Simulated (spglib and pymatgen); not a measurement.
Simulated powder pattern, Cu Kα1, λ = 1.54056 Å (kinematic, ideal powder, no thermal factors, no anomalous dispersion; the 14 strongest lines at most, above 1 %, up to 2θ = 90°):

```
2θ (°)  I/Imax (%)
------  ----------
17.80           24
23.74          7.2
34.95           20
36.05           17
36.21          100
44.82           37
48.45           14
51.08          7.0
58.06          8.8
58.81           15
64.92           16
65.25           12
76.86          6.8
76.97           21
```

Q: To which candidate does the pattern belong?
A. Y3Si3Rh, C2/m (No. 12), a = 10.5837 Å, b = 4.2251 Å, c = 13.5652 Å, α = γ = 90.00°, β = 110.89°
B. Y(SiRh)2, I4/mmm (No. 139), a = b = 4.0413 Å, c = 9.9583 Å, α = β = γ = 90.00°
C. Y(SiIr)2, I4/mmm (No. 139), a = b = 4.0681 Å, c = 9.9257 Å, α = β = γ = 90.00°
D. YSi2Rh3, Imma (No. 74), a = 7.1361 Å, b = 9.5742 Å, c = 5.5260 Å, α = β = γ = 90.00°

A: B, Y(SiRh)2, I4/mmm (No. 139), a = b = 4.0413 Å, c = 9.9583 Å, α = β = γ = 90.00°

Other candidates: YSi2Rh3, DFT-relaxed, Materials Project mp-1102541; Y(SiIr)2, DFT-relaxed, Materials Project mp-4653; Y3Si3Rh, DFT-relaxed, Materials Project mp-16225.

The structure is the DFT-relaxed one (GGA, GGA+U or r2SCAN) of Materials Project entry mp-3441. By spglib and pymatgen, symprec 0.01 Å.
